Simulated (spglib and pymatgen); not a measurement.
A powder of Be4AlFe is cubic.

Simulated powder pattern, Co Kα, λ = 1.79026 Å (kinematic, ideal powder, no thermal factors, no anomalous dispersion; the 18 strongest lines at most, above 1 %, up to 2θ = 90°):

| 2θ (°) | I/Imax (%) |
|---|---|
| 30.10 | 100 |
| 34.90 | 18 |
| 50.18 | 94 |
| 59.64 | 86 |
| 62.58 | 6.5 |
| 73.70 | 7.5 |
| 81.61 | 16 |
| 84.21 | 5.1 |

### Question
What lattice and cell parameters give these lines?

### Answer
With 1/d² = (h² + k² + l²)/a², the values of sin²θ stand in the ratios 3 : 4 : 8 : 11 : 12 : 16 : 19 : 20. Centring F, a = 5.971 Å, b = 5.971 Å, c = 5.971 Å, α = 90.00°, β = 90.00°, γ = 90.00°. Lines: 30.10° (111), 34.90° (200), 50.18° (220), 59.64° (311), 62.58° (222), 73.70° (400), 81.61° (331), 84.21° (420). The structure behind the pattern has space group F-43m (No. 216); the lines alone need not fix it.

The structure is the DFT-relaxed one (GGA, GGA+U or r2SCAN) of Materials Project entry mp-1227272. By spglib and pymatgen, symprec 0.01 Å.
